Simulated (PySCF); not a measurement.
Gas-phase reaction: AlCl + H₂ ⇌ AlH₂Cl

Method: PySCF energies plus ideal-gas RRHO corrections (1 bar). † marks an energy on the PBE0/def2-TZVP geometry and frequencies. MP2 freezes the core. All species are closed-shell singlets. AlH₂Cl: computed as isolated molecules; such fragments, hydroxides, amides, oligomers or adducts are transient or little studied in the gas. MP2 isn't extrapolated to the basis-set limit.

PBE0/def2-QZVP† gives ΔH°(298 K) = -72 kJ.

### Question
What do MP2/def2-TZVPP†, HF/def2-TZVP†, BLYP/def2-TZVP† give?

### Answer
MP2/def2-TZVPP†: -73 kJ; HF/def2-TZVP†: -79 kJ; BLYP/def2-TZVP†: -46 kJ. For scale, ΔH°(298 K) is -72 kJ at this level, -62 kJ at ωB97M-V/def2-TZVP†, and runs from -254 to -46 kJ over the 20 levels computed.
